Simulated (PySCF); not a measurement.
C4H5ClSi, SMILES Cl[SiH2]C#CC=C. Atoms are numbered in the order given.

```xyz
11

C     -3.4783    -0.9346     1.0639
C     -2.6342    -1.4948     0.1757
C     -1.3370    -1.0047    -0.1132
C     -0.2081    -0.6008    -0.3824
Si     1.4587     0.0080    -0.7703
Cl     1.8898     1.6784     0.3819
H     -3.1991    -0.0410     1.6291
H     -4.4673    -1.3653     1.2390
H     -2.9435    -2.3924    -0.3768
H      2.4689    -1.0385    -0.4619
H      1.5380     0.4020    -2.2017
```
Charge 0, spin multiplicity 1.

Geometry: r2SCAN-D4/def2-SVP. The geometry has at least one imaginary mode, so it is a saddle point at that level. This is a generated structure with no PubChem entry under its InChIKey; it may be hypothetical.

The numbers are results of PySCF with ωB97X/def2-TZVP, not measurements.

Atomic charges (e):

```csv
atom,meta-Löwdin,IAO,Mulliken
C1,-0.21,-0.26,-0.24
C2,-0.12,-0.16,-0.17
C3,0.03,0.03,?
C4,-0.35,-0.40,-0.13
Si5,0.74,0.89,?
Cl6,-0.31,-0.33,?
H7,0.13,0.16,?
H8,0.13,0.16,?
H9,0.14,0.17,0.15
H10,-0.10,-0.13,-0.02
H11,-0.10,-0.13,-0.02
```

### Question
Complete the blanks. (The exact figures need the calculation; the answer reports its results.)

### Answer

- C3, Mulliken: -0.13
- Si5, Mulliken: 0.50
- Cl6, Mulliken: -0.24
- H7, Mulliken: 0.15
- H8, Mulliken: 0.15

### Question
Give the Mayer and Wiberg (Löwdin basis) orders of the bonds. (An estimate is asked for; the answer gives what the named calculation found.)

### Answer

| bond | Mayer | Wiberg |
|---|---|---|
| C1–C2 | 1.86 | 2.09 |
| C2–C3 | 1.16 | 1.35 |
| C3–C4 | 2.62 | 2.72 |
| C4–Si5 | 0.89 | 1.21 |
| Si5–Cl6 | 1.15 | 1.79 |
| C1–H7 | 0.97 | 0.89 |
| C1–H8 | 0.97 | 0.89 |
| C2–H9 | 0.94 | 0.81 |
| Si5–H10 | 0.95 | 0.93 |
| Si5–H11 | 0.95 | 0.93 |
